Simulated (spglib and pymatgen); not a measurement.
K2(CuTe)5 in Cmcm

Space group Cmcm (No. 63); a = 4.108 Å, b = 16.067 Å, c = 18.739 Å, α = β = γ = 90.00°

| atom | site | symmetry | x | y | z |
|---|---|---|---|---|---|
| K | 8f | m.. | 0.0000 | 0.5175 | 0.1180 |
| Cu | 4c | m2m | 0.0000 | 0.3242 | 0.2500 |
| Cu | 8f | m.. | 0.0000 | 0.2746 | 0.0425 |
| Cu | 8f | m.. | 0.0000 | 0.2012 | 0.6483 |
| Te | 4c | m2m | 0.0000 | 0.0815 | 0.7500 |
| Te | 8f | m.. | 0.0000 | 0.1962 | 0.1667 |
| Te | 8f | m.. | 0.0000 | 0.1296 | 0.5223 |

Q: Describe the stacking of atomic layers parallel to (100) and the surface mesh of an ideal cut.

A: Surface mesh 16.067 Å × 18.739 Å, angle 90.0°, area 301.08 Å². The stacking repeats (up to a lateral shift) every 2.054 Å. Layers (atoms within 0.1 Å grouped), per mesh:

```tsv
layer	height (Å)	atoms	gap to next (Å)
1	0.00	Cu10 K4 Te10	2.05
```

The structure is the DFT-relaxed one (GGA, GGA+U or r2SCAN) of Materials Project entry mp-28737. Worked out with spglib and pymatgen to 0.01 Å.
